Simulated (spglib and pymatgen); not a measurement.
A powder of BaYZn$_{3}$GaO$_{7}$ is hexagonal.

Simulated powder pattern, Cu Kα, λ = 1.54184 Å (kinematic, ideal powder, no thermal factors, no anomalous dispersion; the 18 strongest lines at most, above 1 %, up to 2θ = 90°):

| 2θ (°) | I/Imax (%) |
|---|---|
| 27.73 | 40 |
| 30.38 | 85 |
| 32.74 | 89 |
| 33.29 | 100 |
| 34.52 | 15 |
| 38.22 | 13 |
| 50.73 | 37 |
| 52.30 | 24 |
| 55.13 | 36 |
| 56.22 | 11 |
| 57.27 | 43 |
| 63.21 | 18 |
| 66.21 | 18 |
| 67.88 | 11 |
| 68.62 | 9.6 |
| 79.99 | 12 |
| 81.24 | 13 |
| 83.54 | 10 |

Question: Index the lines and give the lattice centring and cell parameters.

Answer: Centring P, a = b = 6.4349 Å, c = 10.3922 Å, α = β = 90.00°, γ = 120.00°. Lines: 27.73° (1 1 -2 0), 30.38° (1 0 -1 3), 32.74° (1 1 -2 2), 33.29° (2 0 -2 1), 34.52° (0004), 38.22° (1 0 -1 4), 50.73° (2 1 -3 3), 52.30° (3 0 -3 2), 55.13° (2 0 -2 5), 56.22° (2 1 -3 4), 57.27° (2 2 -4 0), 63.21° (2 0 -2 6), 66.21° (3 1 -4 3), 67.88° (4 0 -4 1), 68.62° (2 2 -4 4), 79.99° (3 2 -5 3), 81.24° (4 1 -5 2), 83.54° (4 0 -4 5). The structure behind the pattern has space group P6₃mc (No. 186); the lines alone need not fix it.

Structure: Materials Project mp-1192369, relaxed with DFT. (spglib and pymatgen; tolerance 0.01 Å.)
